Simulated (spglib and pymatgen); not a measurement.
Simulated powder pattern, Cu Kα, λ = 1.54184 Å (kinematic, ideal powder, no thermal factors, no anomalous dispersion; the 14 strongest lines at most, above 1 %, up to 2θ = 90°):

```
2θ (°)  I/Imax (%)
------  ----------
12.59           34
13.36           59
18.51           33
24.39           29
24.49           56
24.60           79
25.18          100
26.45           46
27.48           37
30.23           66
30.49           34
33.49           34
35.04           36
37.39           33
```

**Question.** To which candidate does the pattern belong?
A. Tb2CoTe2(SO7)2, P-1 (No. 2), a = 5.2513 Å, b = 7.8064 Å, c = 8.0634 Å, α = 64.08°, β = 72.81°, γ = 85.71°
B. Er2CoTe2(SO7)2, P-1 (No. 2), a = 5.2730 Å, b = 7.8734 Å, c = 8.1542 Å, α = 64.15°, β = 73.15°, γ = 85.55°
C. Eu2CoTe2(SO7)2, P-1 (No. 2), a = 5.3039 Å, b = 8.0627 Å, c = 8.3464 Å, α = 63.40°, β = 73.81°, γ = 86.40°

**Answer.** B, Er2CoTe2(SO7)2, P-1 (No. 2), a = 5.2730 Å, b = 7.8734 Å, c = 8.1542 Å, α = 64.15°, β = 73.15°, γ = 85.55°

Other candidates: Eu2CoTe2(SO7)2, DFT-relaxed, Materials Project mp-1190438; Tb2CoTe2(SO7)2, DFT-relaxed, Materials Project mp-1190385.

The structure is the DFT-relaxed one (GGA, GGA+U or r2SCAN) of Materials Project entry mp-1190196. Worked out with spglib and pymatgen to 0.01 Å.
